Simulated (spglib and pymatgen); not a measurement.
# HfTaFe4: a form to analyse

This cell was written in a non-standard basis with a shifted origin.

```xyz
12
Lattice="-4.8653 0.0000 0.0000 2.4327 -4.2135 0.0000 -7.2980 4.2135 7.9460" Properties=species:S:1:pos:R:3 pbc="T T T"
Fe    -5.1408     1.7333     4.4277
Fe    -0.2979    -3.8976     0.3801
Fe    -6.3683     1.0245     6.3769
Fe    -6.3683    -0.3929     4.4277
Fe    -3.9356    -1.7715     0.3801
Fe    -7.5958     1.7333     4.4277
Fe    -6.3683     1.0245     2.4039
Fe    -2.7081    -3.8976     0.3801
Hf    -3.9357    -0.3799     2.9237
Hf    -1.5030    -1.7845     1.8841
Ta    -8.8010     2.4290     6.8449
Ta    -3.9357    -0.3799     5.9090
```

Q: Find the space group, the conventional cell and the occupied Wyckoff positions.

A: Trigonal, point group -3m, Pearson symbol hP12; the primitive cell holds 12 atoms. Sites, in one of the equivalent choices of origin:

Space group P-3m1 (No. 164); a = 4.865 Å, b = 4.865 Å, c = 7.946 Å, α = 90.00°, β = 90.00°, γ = 120.00°

```tsv
atom	site	symmetry	x	y	z
Hf	2d	3m.	0.6667	0.3333	0.4346
Ta	2d	3m.	0.6667	0.3333	0.0589
Fe	1b	-3m.	0.0000	0.0000	0.5000
Fe	1a	-3m.	0.0000	0.0000	0.0000
Fe	6i	.m.	0.1682	0.3364	0.2453
```

The structure is the DFT-relaxed one (GGA, GGA+U or r2SCAN) of Materials Project entry mp-1224427. Worked out with spglib and pymatgen to 0.01 Å.
